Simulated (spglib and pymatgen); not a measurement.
Total pair distribution g(r) of the ideal crystal, all pairs weighted alike, broadened by a Gaussian of σ = 0.08 Å:

(r (Å), g(r)): (0.6, 0.00); (0.7, 0.01); (0.8, 0.23); (0.9, 1.50); (1.0, 2.16); (1.1, 0.98); (1.2, 1.56); (1.3, 1.74); (1.4, 0.53); (1.5, 0.32); (1.6, 0.41); (1.7, 0.13); (1.8, 0.13); (1.9, 0.47); (2.0, 0.73); (2.1, 0.91); (2.2, 1.10); (2.3, 0.53); (2.4, 0.25); (2.5, 0.52); (2.6, 0.80); (2.7, 1.04); (2.8, 0.80); (2.9, 0.71); (3.0, 1.24); (3.1, 1.71); (3.2, 1.74); (3.3, 1.43); (3.4, 1.13); (3.5, 1.02); (3.6, 1.01); (3.7, 1.01); (3.8, 1.01); (3.9, 0.87); (4.0, 0.77); (4.1, 0.84); (4.2, 0.82); (4.3, 0.90); (4.4, 1.06); (4.5, 1.25); (4.6, 1.43); (4.7, 1.45); (4.8, 1.27); (4.9, 0.99); (5.0, 0.70); (5.1, 0.81); (5.2, 0.94); (5.3, 1.07); (5.4, 0.91); (5.5, 0.63); (5.6, 0.69); (5.7, 1.02); (5.8, 1.11); (5.9, 0.96); (6.0, 0.91)

### Question
Pick the candidate that matches the pair distribution.
(A) ZnH4(NO4)2, P2₁/c (No. 14), a = 5.7182 Å, b = 6.2399 Å, c = 8.6387 Å, α = γ = 90.00°, β = 90.36°
(B) ZnP2H4O4, Pmma (No. 51), a = 6.5575 Å, b = 5.4774 Å, c = 7.5065 Å, α = β = γ = 90.00°
(C) ZnH2(SO4)2, P2₁/c (No. 14), a = 4.9761 Å, b = 8.3772 Å, c = 8.3146 Å, α = γ = 90.00°, β = 117.13°
(D) ZnH2SeO5, C2/c (No. 15), a = 7.0686 Å, b = 8.2173 Å, c = 7.7599 Å, α = γ = 90.00°, β = 115.59°

### Answer
A, ZnH4(NO4)2, P2₁/c (No. 14), a = 5.7182 Å, b = 6.2399 Å, c = 8.6387 Å, α = γ = 90.00°, β = 90.36°

Other candidates: ZnH2(SO4)2, DFT-relaxed, Materials Project mp-24502; ZnH2SeO5, DFT-relaxed, Materials Project mp-23969; ZnP2H4O4, DFT-relaxed, Materials Project mp-697451.

The structure is the DFT-relaxed one (GGA, GGA+U or r2SCAN) of Materials Project entry mp-696291. Analysis: spglib and pymatgen, 0.01 Å.
